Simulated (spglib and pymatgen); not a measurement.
Space group I4mm (No. 107); a = b = 4.513 Å, c = 10.122 Å, α = β = γ = 90.00°

| atom | site | symmetry | x | y | z |
|---|---|---|---|---|---|
| Sr | 2a | 4mm | 0.0000 | 0.0000 | 0.0005 |
| Ge | 4b | 2mm. | 0.0000 | 0.5000 | 0.2557 |
| Ge | 2a | 4mm | 0.0000 | 0.0000 | 0.4016 |
| Pt | 2a | 4mm | 0.0000 | 0.0000 | 0.6466 |

**Question.** How many optical modes are there at Γ, of which symmetry, and which show in IR and Raman spectra?

**Answer.** Point group 4mm, 5 atoms in the primitive cell, 15 modes. Γ = 4A1 + B1 + 5E. Acoustic: A1 + E. IR active: 3A1 + 4E. Raman active: 3A1 + B1 + 4E. Silent: none. (Labels as in phonopy's character tables, standard setting.)

Structure: Materials Project mp-1068239, relaxed with DFT. Worked out with spglib and pymatgen to 0.01 Å.
